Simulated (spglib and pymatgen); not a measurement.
```
CELL_PARAMETERS angstrom
     -2.64699     4.31618     4.31637
      2.64699    -4.31618     4.31637
      2.64699     4.31618    -4.31637
ATOMIC_POSITIONS crystal
  Ba 0.70172 0.45172 0.25000
  Ba 0.29828 0.54828 0.75000
  In 0.72897 0.16052 0.56845
  In 0.27103 0.83948 0.43155
  In 0.09207 0.16052 0.93155
  In 0.90793 0.83948 0.06845
```

### Question
Give the reciprocal lattice vectors (with 2π) and the volume of the Brillouin zone.

### Answer
rows in 1/Å:
```
0.0000  0.7279  0.7278
1.1869  0.0000  0.7278
1.1869  0.7279  0.0000
```

Zone volume 1.258 Å⁻³.

### Question
How many irreducible k-points remain of a Γ-centred 8×8×8 mesh, with time reversal?

### Answer
95 of 512.

Structure: Materials Project mp-22141, relaxed with DFT. By spglib and pymatgen, symprec 0.01 Å.
